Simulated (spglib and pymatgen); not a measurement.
```yaml
crystal:
  lattice:
    - [7.61559, 0.00000, 0.00000]
    - [0.00000, 7.61559, 0.00000]
    - [0.00000, 0.00000, 3.97260]
  atoms:
    - { symbol: Tb, position: [0.50000, 0.50000, 0.00000] }
    - { symbol: Tb, position: [0.00000, 0.00000, 0.50000] }
    - { symbol: B, position: [0.27757, 0.84271, 0.88960] }
    - { symbol: B, position: [0.65729, 0.77757, 0.38960] }
    - { symbol: B, position: [0.72243, 0.15729, 0.88960] }
    - { symbol: B, position: [0.34271, 0.22243, 0.38960] }
    - { symbol: B, position: [0.22243, 0.65729, 0.61040] }
    - { symbol: B, position: [0.84271, 0.72243, 0.11040] }
    - { symbol: B, position: [0.77757, 0.34271, 0.61040] }
    - { symbol: B, position: [0.15729, 0.27757, 0.11040] }
    - { symbol: Ir, position: [0.66030, 0.89073, 0.88819] }
    - { symbol: Ir, position: [0.60927, 0.16030, 0.38819] }
    - { symbol: Ir, position: [0.33970, 0.10927, 0.88819] }
    - { symbol: Ir, position: [0.39073, 0.83970, 0.38819] }
    - { symbol: Ir, position: [0.83970, 0.60927, 0.61181] }
    - { symbol: Ir, position: [0.89073, 0.33970, 0.11181] }
    - { symbol: Ir, position: [0.16030, 0.39073, 0.61181] }
    - { symbol: Ir, position: [0.10927, 0.66030, 0.11181] }
```

### Question
Convert this structure to an XYZ file.

### Answer

```xyz
18
Lattice="7.6156 0.0000 0.0000 0.0000 7.6156 0.0000 0.0000 0.0000 3.9726" Properties=species:S:1:pos:R:3 pbc="T T T"
Tb     3.8078     3.8078     0.0000
Tb     0.0000     0.0000     1.9863
B      2.1139     6.4177     3.5340
B      5.0057     5.9217     1.5477
B      5.5017     1.1979     3.5340
B      2.6099     1.6939     1.5477
B      1.6939     5.0057     2.4249
B      6.4177     5.5017     0.4386
B      5.9217     2.6099     2.4249
B      1.1979     2.1139     0.4386
Ir     5.0286     6.7834     3.5284
Ir     4.6400     1.2208     1.5421
Ir     2.5870     0.8322     3.5284
Ir     2.9756     6.3948     1.5421
Ir     6.3948     4.6400     2.4305
Ir     6.7834     2.5870     0.4442
Ir     1.2208     2.9756     2.4305
Ir     0.8322     5.0286     0.4442
```

Coordinates from mp-978921 of the Materials Project (computed, not measured). By spglib and pymatgen, symprec 0.01 Å.
